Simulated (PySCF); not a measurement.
Gas-phase reaction: 3 Sn(CH3)4 ⇌ 3 SnH2 + C6H6 + 6 CH4

Computed with PySCF (xtb for GFN2) and rigid-rotor harmonic-oscillator thermochemistry at 1 bar. † marks an energy on the PBE0/def2-TZVP geometry and frequencies; other levels use their own. CCSD(T) freezes the core. All species are closed-shell singlets. Sn: scalar-relativistic def2 core potential, no spin-orbit coupling. SnH2: computed as isolated molecules; such fragments, hydroxides, amides, oligomers or adducts are transient or little studied in the gas. CCSD(T) isn't extrapolated to the basis-set limit.

GFN2-xTB gives ΔH°(298 K) = -532 kJ.

### Question
What do CCSD(T)/def2-SVP†, ωB97M-V/def2-TZVP†, M06-2X/def2-TZVP† give?

### Answer
CCSD(T)/def2-SVP†: 268 kJ; ωB97M-V/def2-TZVP†: 396 kJ; M06-2X/def2-TZVP†: 436 kJ. For scale, ΔH°(298 K) is -532 kJ at this level, 396 kJ at ωB97M-V/def2-TZVP†, and runs from -532 to 498 kJ over the 16 levels computed († marks an energy on the PBE0/def2-TZVP geometry).
